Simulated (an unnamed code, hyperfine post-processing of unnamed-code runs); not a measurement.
# NaZr2VF11: isotropic lines and sites in a paramagnetic 23Na spectrum

Calculated values: DFT, PBEsol+U, plane-wave PAW, default files (PAW set soft_2), collinear spin, scalar-relativistic (unnamed code), contact and point-dipole shifts scaled to 340 K with Θ = 0 K (a pure Curie law); spin-only moments, above the ordering temperature.

```xyz
15
Lattice="4.6693 -3.4446 0.0000 4.6693 3.4446 0.0000 -3.4862 0.0000 7.1237" Properties=species:S:1:pos:R:3 pbc="T T T"
Zr    3.9002    0.0000    1.6831
Zr    1.9523    0.0000    5.4407
V    -1.7431    0.0000    3.5619
Na    0.0000    0.0000    0.0000
F     2.1534    0.0000    0.8127
F     3.6990    0.0000    6.3110
F     0.1029    0.0000    4.6006
F     5.7495    0.0000    2.5231
F     4.6693   -1.1527    0.0000
F     4.6693    1.1527    0.0000
F     2.9262    0.0000    3.5619
F     2.1495    1.9871    4.9158
F     3.7029    1.9871    2.2079
F     3.7029   -1.9871    2.2079
F     2.1495   -1.9871    4.9158
```

23Na MAS at 11.7 T (131.8 MHz), 20 kHz, 340 K; contact and dipolar shift alone, no orbital or quadrupolar part; lines under 1.5 % of the strongest are left out. Lines of the NMR spectrum (strongest = 100):

```csv
position (ppm),intensity
-416.8,2.6
-265.1,20
-113.4,100
38.3,76
190.0,34
341.7,37
493.4,9.4
645.1,2.8
```

**Question.** Which lines are isotropic ones rather than spinning sidebands, and which Na atoms give them?

Sidebands are spaced by 152 ppm (the spinning rate over the resonance of 131.8 MHz). An isotropic line need not be the tallest: it is the area-weighted centre of its own family of sidebands, and the one that stays put when the rate is changed. Isotropic shifts: 38 ppm for atom 4 (2 V through links of 106° (4)), reduced anisotropy 467 ppm.

Measured cost of this study's runs, whether or not they are used above (unnamed code, NaZr2VF11, 15 atoms), all on 4 threads of Intel Xeon Platinum 8488C (Sapphire Rapids), shared host:

| run | level | charge | k-mesh | cutoff | runs | wall time |
| --- | --- | --- | --- | --- | --- | --- |
| relaxation of atoms and fields at the nuclei | PBEsol+U, spin-polarised | 0 | 4×4×3 | 420 eV | 1 | 25 s |
| SCF and fields at the nuclei | PBEsol+U, spin-polarised | 0 | 5×5×4 | 420 eV | 2 | 19 to 22 s each |
| SCF and fields at the nuclei | r2SCAN+U, spin-polarised | 0 | 5×5×4 | 500 eV | 1 | 37 s |
| SCF and fields at the nuclei (altered settings) | PBEsol+U, spin-polarised | -1 | 5×5×4 | 420 eV | 1 | 39 s |
| SCF and fields at the nuclei (altered settings) | PBEsol+U, spin-polarised | 0 | 5×5×4 | 420 eV | 1 | 22 s |

[Logs are printed without paths, hosts, clocks, repeated set-up lines and the standing remarks that a program may print on its own settings, such as how far it seeks lower states.]

[Hosts, paths, dates, database ids (printed as entryN), source tags and the programs' standing remarks are cut or masked in the printed files.]
